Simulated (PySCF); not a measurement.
Gas-phase reaction: 2 (CH3)3SiH + 2 SiH2 ⇌ 3 (CH3)2SiH2 + Si

Energies from PySCF, thermal terms from the rigid-rotor harmonic-oscillator model, ideal gas at 1 bar. † marks an energy on the PBE0/def2-TZVP geometry and frequencies. MP2 freezes the core. Open shells (unrestricted): Si (multiplicity 3, electronic degeneracy 9); the rest are closed-shell singlets. Spin-orbit splitting is ignored; it lowers the true energy and changes the entropy of Si. B3LYP is the form with VWN-RPA correlation. MP2 isn't extrapolated to the basis-set limit; its ΔH°(298 K) is -86.1 kJ in def2-SVP and -73.1 kJ in def2-TZVPP. The harmonic model lacks anharmonicity and excited electronic states, which grow with temperature; levels with a mode under 35 cm⁻¹ are left out. Internal rotation in (CH3)3SiH, (CH3)2SiH2 is treated as a harmonic vibration of one conformer, which makes the entropy rough.

```json
[
 {"level": "B3LYP/def2-TZVP†", "ΔE electronic, kJ": "-69", "ΔH°(298 K), kJ": "-50", "ΔS°(298 K), J/K": "-17", "ΔG°(2000 K), kJ": "-17"},
 {"level": "MP2/def2-TZVPP†", "ΔE electronic, kJ": "-92", "ΔH°(298 K), kJ": "-73", "ΔS°(298 K), J/K": "-17", "ΔG°(2000 K), kJ": "-40"},
 {"level": "PBE0/def2-SVP†", "ΔE electronic, kJ": "-89", "ΔH°(298 K), kJ": "-70", "ΔS°(298 K), J/K": "-17", "ΔG°(2000 K), kJ": "-37"},
 {"level": "r2SCAN/def2-TZVP†", "ΔE electronic, kJ": "-97", "ΔH°(298 K), kJ": "-78", "ΔS°(298 K), J/K": "-17", "ΔG°(2000 K), kJ": "-45"},
 {"level": "LDA/def2-TZVP†", "ΔE electronic, kJ": "-58", "ΔH°(298 K), kJ": "-39", "ΔS°(298 K), J/K": "-17", "ΔG°(2000 K), kJ": "-6"},
 {"level": "ωB97X-V/def2-TZVP†", "ΔE electronic, kJ": "-69", "ΔH°(298 K), kJ": "-50", "ΔS°(298 K), J/K": "-17", "ΔG°(2000 K), kJ": "-16"}
]
```
ΔH° is lowest at r2SCAN/def2-TZVP† and highest at LDA/def2-TZVP†. No reference value is set beside these.
